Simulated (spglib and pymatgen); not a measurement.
Ho₃AlC in Pm-3m

Space group Pm-3m (No. 221); a = 4.8381 Å, b = 4.8381 Å, c = 4.8381 Å, α = 90.00°, β = 90.00°, γ = 90.00°

| atom | site | symmetry | x | y | z |
|---|---|---|---|---|---|
| Ho | 3c | 4/mm.m | 0.0000 | 0.5000 | 0.5000 |
| Al | 1a | m-3m | 0.0000 | 0.0000 | 0.0000 |
| C | 1b | m-3m | 0.5000 | 0.5000 | 0.5000 |

Task: Expand the sites to the full conventional cell.

Result: 5 atoms, in fractional coordinates:

```json
[
 {"atom": "Ho", "x": "0.0000", "y": "0.5000", "z": "0.5000"},
 {"atom": "Ho", "x": "0.5000", "y": "0.0000", "z": "0.5000"},
 {"atom": "Ho", "x": "0.5000", "y": "0.5000", "z": "0.0000"},
 {"atom": "Al", "x": "0.0000", "y": "0.0000", "z": "0.0000"},
 {"atom": "C", "x": "0.5000", "y": "0.5000", "z": "0.5000"}
]
```

Structure: Materials Project mp-29677, relaxed with DFT. By spglib and pymatgen, symprec 0.01 Å.
